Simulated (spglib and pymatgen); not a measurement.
Mo₃Ir: cubic, a = 5.0028 Å, b = 5.0028 Å, c = 5.0028 Å, α = 90.00°, β = 90.00°, γ = 90.00°.

Give the spacings of the planes (3 -2 2) and (3 0 -1) and the angle between them.

d(3 -2 2) = 1.213 Å, d(3 0 -1) = 1.582 Å, angle between normals 57.5°; both lie in the zone [296].

Give the spacings of the planes (0 3 -2) and (3 3 -1) and the angle between them.

d(0 3 -2) = 1.388 Å, d(3 3 -1) = 1.148 Å, angle between normals 45.6°; both lie in the zone [1 -2 -3].

Give the spacings of the planes (011) and (3 -1 -2) and the angle between them.

d(011) = 3.537 Å, d(3 -1 -2) = 1.337 Å, angle between normals 124.5°; both lie in the zone [-1 3 -3].

The structure is the DFT-relaxed one (GGA, GGA+U or r2SCAN) of Materials Project entry mp-1120. By spglib and pymatgen, symprec 0.01 Å.
